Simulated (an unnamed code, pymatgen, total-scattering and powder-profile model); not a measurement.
# Which form of CoBiS3?

Simulated with pymatgen: kinematic powder X-ray diffraction, neutral independent atoms without anomalous dispersion, Lorentz-polarisation factor of an unpolarised beam without monochromator; isotropic B of 0.71 Å² (Bi), 1.21 Å² (Co) and 1.54 Å² (S). In this Laue class inequivalent planes fall at the same angle; a line is named by one strong member, which may differ between radiations.

Reference patterns for Mo Kα (mean) X-rays, λ = 0.71073 Å (the strongest 22 lines at most, each phase's strongest in the range = 100):

A. CoBiS3: R-3m, a = 6.390 Å, c = 7.832 Å, 15 atoms in the cell, 6.55 g/cm³.

d 4.520 Å (46, 101), d 3.196 Å (100, 012), d 3.195 Å (100, 110), d 2.611 Å (21, 003), d 2.609 Å (63, 021), d 2.260 Å (95, 202), d 2.022 Å (15, 113), d 2.021 Å (15, 211), d 1.846 Å (23, 104), d 1.845 Å (46, 122), d 1.845 Å (23, 300), d 1.598 Å (32, 024), d 1.598 Å (32, 220), d 1.507 Å (3.5, 015), d 1.506 Å (6.9, 303), d 1.506 Å (6.9, 131), d 1.429 Å (20, 214), d 1.429 Å (20, 312)

B. CoBiS3: P4mm, a = 4.289 Å, c = 5.583 Å, 5 atoms in the cell, 5.89 g/cm³.

| 2θ (°) | d (Å) | I | hkl |
| --- | --- | --- | --- |
| 7.30 | 5.5827 | 26.9 | 001 |
| 9.50 | 4.2895 | 15.7 | 100 |
| 11.99 | 3.4014 | 100.0 | 101 |
| 13.46 | 3.0331 | 33.7 | 110 |
| 14.63 | 2.7913 | 12.0 | 002 |
| 15.32 | 2.6652 | 35.5 | 111 |
| 17.47 | 2.3396 | 24.4 | 102 |
| 19.07 | 2.1447 | 31.0 | 200 |
| 19.93 | 2.0539 | 31.0 | 112 |
| 20.45 | 2.0021 | 9.2 | 201 |
| 21.35 | 1.9183 | 5.1 | 210 |
| 22.02 | 1.8609 | 4.0 | 003 |
| 22.59 | 1.8142 | 36.6 | 211 |
| 24.03 | 1.7072 | 16.7 | 103 |
| 24.12 | 1.7007 | 11.7 | 202 |
| 25.89 | 1.5862 | 3.6 | 113 |
| 25.98 | 1.5810 | 15.3 | 212 |
| 27.10 | 1.5166 | 10.1 | 220 |
| 28.11 | 1.4635 | 3.7 | 221 |
| 29.29 | 1.4056 | 6.5 | 203 |
| 29.50 | 1.3957 | 1.2 | 004 |
| 29.73 | 1.3851 | 7.6 | 301 |

All phases are invented structures, not known compounds.

Simulated profile: kinematic lines, pseudo-Voigt shape with a Gaussian part from the instrument and a Lorentzian part 0.9λ/(D cos θ) + 4ε tan θ from the sample; no absorption or asymmetry.

The scan: Co Kα1+Kα2 X-rays, λ = 1.789 Å (Kα1); 5° to 65° in steps of 0.013°; instrument width H² = U tan²θ + V tan θ + W with U = 0.00521, V = -0.00704, W = 0.0119 deg²; strongest peak 10000 counts, Poisson noise, background 5 % of it at low angle. Picked peaks:

```
2θ (°)  height
18.453    31.2
24.092    16.9
30.510   100.0
34.319    31.2
37.388    10.6
39.229    31.0
44.961    19.7
49.309    23.9
51.641    22.4
53.074     6.4
55.595     3.2
57.468     2.6
59.085    23.8
63.196    10.8
63.452     8.8
```

Each line has a Kα2 partner, which isn't picked apart here.

**Question.** Which of the listed phases is the sample?

B (CoBiS3, P4mm): its lines 101 (d = 3.401 Å) at 30.51°, 110 (d = 3.033 Å) at 34.32°, 111 (d = 2.665 Å) at 39.23° and 211 (d = 1.814 Å) at 59.09° stand free of the others.

The sample is form B alone (crystallites of 200 nm).

Wall times in the study that this comes from, which may hold more runs than are used here (CoBiS3), all on 4 threads of Arm Neoverse V1, shared host:

| program | run | level | atoms | k-mesh | cutoff | runs | wall time |
| --- | --- | --- | --- | --- | --- | --- | --- |
| pymatgen | X-ray powder pattern | – | – | – | – | 2 | 1.4 s each |
| unnamed code | cell relaxation | PBE, spin-polarised | 5 | 6×6×6 | 420 eV | 2 | 26 s to 2 min each |

[Logs are printed without paths, hosts, clocks, repeated set-up lines and the standing remarks that a program may print on its own settings, such as how far it seeks lower states.]

[A formula made up here can match a known compound.]
